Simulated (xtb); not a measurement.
CCl2F2, triplet, at a GFN2-xTB geometry of the parent state (a higher spin typed on purpose: for a closed-shell molecule this is an excited state); GFN2-xTB (xtb).

xtb was given this input:
```
$ xtb mol.xyz --gfn 2 --chrg 0 --uhf 2 --json

# file mol.xyz
5

F     -0.07568153    -1.18441871    -1.00793111
C     -0.02772612    -0.33888056     0.01794289
F     -0.10865886    -1.06866927     1.12722657
Cl    -1.40522901     0.77404077    -0.06366532
Cl     1.51260667     0.53837542    -0.00582389
```

It wrote (shortened):

```
   ID    Z sym.   atoms
    1    9 F      1, 3
    2    6 C      2
    3   17 Cl     4, 5

           -------------------------------------------------
          |                Calculation Setup                |
           -------------------------------------------------

           -------------------------------------------------
          |                 G F N 2 - x T B                 |
           -------------------------------------------------

          ...................................................
          :                      SETUP                      :
          :.................................................:
          :  # basis functions                  32          :
          :  # atomic orbitals                  30          :
          :  # shells                           12          :
          :  # electrons                        32          :
          :  max. iterations                   250          :
          :  Hamiltonian                  GFN2-xTB          :
          :  restarted?                      false          :
          :  GBSA solvation                  false          :
          :  PC potential                    false          :
          :  electronic temp.          300.0000000     K    :
          :  accuracy                    1.0000000          :
          :  -> integral cutoff          0.2500000E+02      :
          :  -> integral neglect         0.1000000E-07      :
          :  -> SCF convergence          0.1000000E-05 Eh   :
          :  -> wf. convergence          0.1000000E-03 e    :
          :  Broyden damping             0.4000000          :
          :  net charge                          0          :
          :  unpaired electrons                  2          :
          ...................................................

 iter      E             dE          RMSdq      gap      omega  full diag
   1    -20.4676991 -0.204677E+02  0.570E+00    1.73       0.0  T
   2    -20.4911827 -0.234836E-01  0.347E+00    1.63       1.0  T
   3    -20.4922776 -0.109493E-02  0.148E+00    1.68       1.0  T
   4    -20.4941549 -0.187732E-02  0.526E-01    1.66       1.0  T
   5    -20.4942936 -0.138668E-03  0.199E-01    1.68       1.0  T
   6    -20.4943373 -0.437205E-04  0.131E-01    1.68       1.0  T
   7    -20.4941044  0.232935E-03  0.250E-01    1.68       1.0  T
   8    -20.4943602 -0.255797E-03  0.261E-02    1.68       1.7  T
   9    -20.4943604 -0.274873E-06  0.113E-02    1.68       3.9  T
  10    -20.4943606 -0.189678E-06  0.726E-03    1.68       6.2  T
  11    -20.4943606 -0.178308E-07  0.555E-03    1.68       8.1  T
  12    -20.4943607 -0.142895E-07  0.927E-04    1.68      48.2  T
  13    -20.4943607 -0.242602E-08  0.353E-04    1.68     126.8  T

   *** convergence criteria satisfied after 13 iterations ***

 transition dipole moment (au) for excitation:          16          17
     X       Y       Z
  -0.5593   0.0452  -0.0111  total (au/Debye):    0.561   1.427
 dE (eV)             :    6.302
 oscillator strength :  0.68779E-01

         :::::::::::::::::::::::::::::::::::::::::::::::::::::
         ::                     SUMMARY                     ::
         :::::::::::::::::::::::::::::::::::::::::::::::::::::
         :: total energy             -20.463133859337 Eh    ::
         :: gradient norm              0.156332251552 Eh/a0 ::
         :: HOMO-LUMO gap              1.683863516529 eV    ::
         ::.................................................::
         :: SCC energy               -20.494360335044 Eh    ::
         :: -> isotropic ES            0.026820691780 Eh    ::
         :: -> anisotropic ES          0.005278830144 Eh    ::
         :: -> anisotropic XC         -0.021242144036 Eh    ::
         :: -> dispersion             -0.003312162325 Eh    ::
         :: repulsion energy           0.031226475706 Eh    ::
         :: add. restraining           0.000000000000 Eh    ::
         :: total charge              -0.000000000000 e     ::
[...]
         7        2.0000           -0.6301767             -17.1480
         8        2.0000           -0.6277935             -17.0831
         9        2.0000           -0.5614037             -15.2766
        10        2.0000           -0.5511362             -14.9972
        11        2.0000           -0.5502421             -14.9729
        12        2.0000           -0.5250869             -14.2883
        13        1.9999           -0.5038478             -13.7104
        14        1.9964           -0.4997952             -13.6001
        15        1.8860           -0.4963909             -13.5075
        16        1.1176           -0.4925276             -13.4024
        17        1.0000           -0.2609237              -7.1001 (HOMO)
        18                         -0.1990429              -5.4162 (LUMO)
        19                         -0.0793010              -2.1579
        20                         -0.0652012              -1.7742
        21                         -0.0551133              -1.4997
        22                         -0.0547840              -1.4907
        23                         -0.0545466              -1.4843
        24                         -0.0543172              -1.4780
        25                         -0.0541907              -1.4746
        26                         -0.0532179              -1.4481
        27                          0.0862578               2.3472
        28                          0.0886853               2.4132
       ...                                ...                  ...
        30                          0.1234384               3.3589
      -------------------------------------------------------------
                  HL-Gap            0.0618808 Eh            1.6839 eV
             Fermi-level           -0.3622129 Eh           -9.8563 eV

     #   Z          covCN         q      C6AA      α(0)
     1   9 F        0.846    -0.189    11.119     3.939
     2   6 C        3.345     0.329    19.390     6.952
     3   9 F        0.846    -0.189    11.119     3.939
     4  17 Cl       1.068     0.024    98.487    15.183
     5  17 Cl       1.068     0.024    98.487    15.183

 Mol. C6AA /au·bohr⁶  :        945.396805
 Mol. C8AA /au·bohr⁸  :      31932.962762
 Mol. α(0) /au        :         45.196791

Wiberg/Mayer (AO) data.
largest (>0.10) Wiberg bond orders for each atom

 ---------------------------------------------------------------------------
     #   Z sym  total        # sym  WBO       # sym  WBO       # sym  WBO
 ---------------------------------------------------------------------------
     1   9 F    1.119 --     2 C    0.991
     2   6 C    3.589 --     1 F    0.991     3 F    0.991     4 Cl   0.804
                             5 Cl   0.804
     3   9 F    1.119 --     2 C    0.991
     4  17 Cl   1.385 --     2 C    0.804     5 Cl   0.498
     5  17 Cl   1.385 --     2 C    0.804     4 Cl   0.498
 ---------------------------------------------------------------------------

Topologies differ in total number of bonds
Writing topology from bond orders to xtbtopo.mol

molecular dipole:
                 x           y           z       tot (Debye)
 q only:        0.054       0.655      -0.035
   full:        0.009       0.112      -0.006       0.287
molecular quadrupole (traceless):
                xx          xy          yy          xz          yz          zz
 q only:        1.886      -0.228      -0.915       0.056      -0.007      -0.971
  q+dip:        0.319      -0.087      -0.740       0.003       0.062       0.421
   full:        0.867      -0.123      -0.643       0.024       0.021      -0.224

           -------------------------------------------------
          | TOTAL ENERGY              -20.463133859337 Eh   |
          | GRADIENT NORM               0.156332251552 Eh/α |
          | HOMO-LUMO GAP               1.683863516529 eV   |
           -------------------------------------------------

normal termination of xtb
```
